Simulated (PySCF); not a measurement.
Gas-phase reaction: WCl₆ + 6 F → WF₆ + 6 Cl

Computed with PySCF and rigid-rotor harmonic-oscillator thermochemistry at 1 bar. † marks an energy on the PBE0/def2-TZVP geometry and frequencies; other levels use their own. Open shells (unrestricted): F (multiplicity 2), Cl (multiplicity 2); the rest are closed-shell singlets. Spin-orbit splitting is ignored; it lowers the true energy and changes the entropy of F, Cl. B3LYP is the form with VWN-RPA correlation. W: scalar-relativistic def2 core potential, no spin-orbit coupling.

B3LYP/def2-TZVP† gives ΔH°(298 K) = -1046 kJ.

### Question
What do ωB97M-V/def2-TZVP†, M06-2X/def2-TZVP†, PBE0/def2-TZVP give?

### Answer
ωB97M-V/def2-TZVP†: -993 kJ; M06-2X/def2-TZVP†: -980 kJ; PBE0/def2-TZVP: -933 kJ. For scale, ΔH°(298 K) is -1046 kJ at this level, -993 kJ at ωB97M-V/def2-TZVP†, and runs from -1166 to -760 kJ over the 17 levels computed.
